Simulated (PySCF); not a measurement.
# A small calculation by hand: entropy of an ideal gas

C₂H₂, SMILES [C]=C (connectivity only; charge and spin as stated), neutral, multiplicity 1.

Geometry optimised at PBE-D3(BJ)/def2-TZVPD. The isomer is the one that the SMILES or the coordinates give; other isomers of the formula were not compared.

PBE-D3(BJ)/def2-TZVPD (PySCF 2.14.0) gives the harmonic wavenumbers 218, 692, 1150, 1671, 3048, 3123 cm⁻¹ and the rotational temperatures 13.5433, 1.8870, 1.6562 K. The molar mass is 26.04 g/mol, the symmetry number 2, the spin multiplicity 1.

Problem. Work out the entropy at 298.15 K and 1 atm in the rigid-rotor, harmonic-oscillator model.

Solution. 
Translation (Sackur–Tetrode at 1 atm): S = R[1.5 ln M + 2.5 ln T − 1.16487] = 149.4 J/(mol K).
Rotation: q = (√π/σ) T^1.5/√(θA θB θC) = 701, S = R[ln q + 3/2] = 67.0 J/(mol K).
Vibration: with u = 1.4388 ν/T, each mode gives R[u/(e^u − 1) − ln(1 − e^−u)]:
```csv
ν (cm⁻¹),modes,u,S (J/(mol K))
218,1,1.05,8.27
692,1,3.34,1.32
1150,1,5.55,0.21
1671,1,8.06,0.02
```
The stiffer modes add less than 0.005 each. Sum 9.8 J/(mol K).
Spin: R ln 1 = 0.0 J/(mol K).
Total 226.2 J/(mol K); the program's own thermochemistry gives 226.2. Translation makes up 66 % and vibration 4 %. Anharmonicity, hindered rotation and orbital degeneracy are left out.
